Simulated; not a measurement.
Checking a run of the unnamed code on Al₄Si (R-3m, 5 atoms in the cell). The aim is a self-consistent single point with DFT, PBEsol, plane waves, default PAW files made with PBE.

The input file:

Input for the unnamed code:
```yaml
# Al4Si
crystal:
  lattice:
    - [1.388634, 0.801729, 11.090490]
    - [-1.388634, 0.801729, 11.090490]
    - [0.000000, -1.603456, 11.090490]
  atoms:
    - { symbol: Al, position_ang: [0.000000, 0.000001, 13.217857] }
    - { symbol: Al, position_ang: [-0.000000, 0.000001, 20.053613] }
    - { symbol: Al, position_ang: [0.000000, 0.000002, 26.571494] }
    - { symbol: Al, position_ang: [-0.000000, 0.000000, 6.699976] }
    - { symbol: Si, position_ang: [0.000000, 0.000000, 0.000000] }
basis:
  ecutwfc: 65.0
kpoints:
  mp_grid:
    grid: [14, 14, 14]
hamiltonian:
  xc: pbesol
  pseudopotentials:
    kind: paw
scf:
  occupations:
    method: gaussian
    width: 0.05
output:
  forces: true
  eigenvalues: true
  stress: true
```

Log, with long lists cut:

```
WARN basis.ecutwfc = 65 eV is below the records' recommended cutoff, and the density's cutoff is lower with it unless basis.ecutrho_ratio is high enough to …
   [... lines left out ...]
Crystal: 5 atoms, lattice volume = 74.083 Å³
Basis set: ecut = 65 eV, 81 PW (Γ), FFT grids on a1−a3, a2−a3, a3, exchange–correlation on 24×24×60 points (8 copies of the dense FFT grid, shifted against one another)
Bands: 13, of which v1, the nominal top of the filled ones, is band 8 counted from 1 (7 counted from 0)
Symmetry: 12 space group operations
Space group: R-3m (ITA 166), of the structure as read, at distance tolerance 4.2e-5 Å
k-points: 288 of 2744
PAW frozen core: Al, regenerated for the run's functional, and the local potential with it
PAW frozen core: Si, regenerated for the run's functional, and the local potential with it
Initial density: superposition of atomic densities (neutral atoms: chi_scale 0, normalization atom), corrected by the library's trained network
Initial wavefunctions: pseudopotential atomic-orbital guess
Eigensolver: davidson
Functional: x = pbesol(κ = 0.804, μ = 0.12345679012345678), c = pbesol(β = 0.046)
SCF iter   1: F=—  HF=-2710.989762 eV  |F-HF|=—  |Δ(HF+E_count)|=         —  Δρ=2.07e-2  dr2=1.90e-1  ethr=1.77e-3  ⟨swp⟩=8.1  Hψ=26551  notcnv=0
all-band conjugate gradients solve this SCF's bands
preconditioner: auto → none
SCF iter   2: F=—  HF=-2710.996904 eV  |F-HF|=—  |Δ(HF+E_count)|=   7.14e-3  Δρ=1.26e-2  dr2=9.28e-2  ethr=1.19e-3  ⟨swp⟩=1.0  Hψ=6050  notcnv=0  defer=1
   [... lines left out ...]
SCF iter  10: F=—  HF=-2711.076761 eV  |F-HF|=—  |Δ(HF+E_count)|=   1.86e-6  Δρ=1.61e-5  dr2=4.33e-7  ethr=9.38e-8  ⟨swp⟩=1.0  Hψ=3500  notcnv=0  defer=219
SCF iter  11: F=—  HF=-2711.076760 eV  |F-HF|=—  |Δ(HF+E_count)|=   3.94e-8  Δρ=9.04e-6  dr2=2.18e-7  ethr=2.71e-9  ⟨swp⟩=1.0  Hψ=3498  notcnv=0  defer=219
SCF iter  12: F=-2711.076760 eV  HF=-2711.076760 eV  |F-HF|=3.64e-11  |Δ(HF+E_count)|=   2.47e-8  Δρ=2.41e-7  dr2=6.33e-11  ethr=6.25e-10  ⟨swp⟩=4.5  Hψ=14565  notcnv=0
SCF 1 converged in 12 iterations: F = -2711.076760 eV  dr2 = 6.33e-11
Free energy (F): -2711.076760 eV
Internal energy: -2711.073542 eV  (E = F + TS)
E sigma→0 (E₀):  -2711.075151 eV
Entropy (-TS):   -0.003218 eV (-0.644 meV/atom)
Fermi energy:    10.142855 eV
--- Forces (eV/Å), atoms counted from 1 ---
  atom   1  Al     0.00000000     0.00000000     0.10112043
  atom   2  Al    -0.00000000    -0.00000000    -0.10112043
  atom   3  Al     0.00000000     0.00000000     0.07878559
  atom   4  Al    -0.00000000    -0.00000000    -0.07878559
  atom   5  Si    -0.00000000    -0.00000000    -0.00000000
--- Stress (GPa, compression-positive) ---
       16.490124      -0.000000      -0.000000
       -0.000000      16.490124       0.000000
       -0.000000       0.000000      17.987695
  P = ⅓ Tr σ = 16.9893 GPa (169.893 kbar)
  The stress holds the Pulay correction. Without it, at fixed plane waves, as pw.x and ABINIT print it: P = 9.9890 GPa
```

Problem. Can these results be used? Check the input.

Solution. The run is not sound. The fault is a basis or grid far too coarse for these potentials. Far below the cutoff that the potentials were made for, the basis cannot represent the orbitals near the nuclei, and energies, forces and above all the stress go wrong. To fix it, restore the cutoff that the potentials need and check convergence. The run converged in 12 iterations without an error; against the sound input the free energy rises by 1.64 eV/atom, the pressure goes from 5.62 to 16.99 GPa and the largest force goes from 0.171 to 0.101 eV/Å. At a fixed set of plane waves, without the program's Pulay estimate, the pressure is 9.99 GPa against 5.56 GPa.

An input that runs soundly differs in these lines (not the only fix; some lines may just follow from the change or write a value another way):
```diff
-  ecutwfc: 65.0
+  ecutwfc: 30.9 Ry
-    width: 0.05
+    width: 0.0037 Ry
```

With that input, the run converged in 8 iterations: free energy E − TS (on the zero of these files) -2719.2533 eV; Fermi level (on the code's own zero) 9.35 eV; pressure 5.62 GPa; largest force (vector length) 0.171 eV/Å (DFT, PBEsol, plane waves, default PAW files made with PBE).

On the sound input: the starting cell comes from a database of computed structures (which also holds hypothetical and non-ambient phases and stackings), without a prior relaxation at this level. Its lattice was rescaled by a random factor within 2.5 % of one. With a pressure of about 6 GPa the cell is away from its equilibrium volume at this level. The unnamed code's pressure includes its estimate of the finite-basis (Pulay) stress.
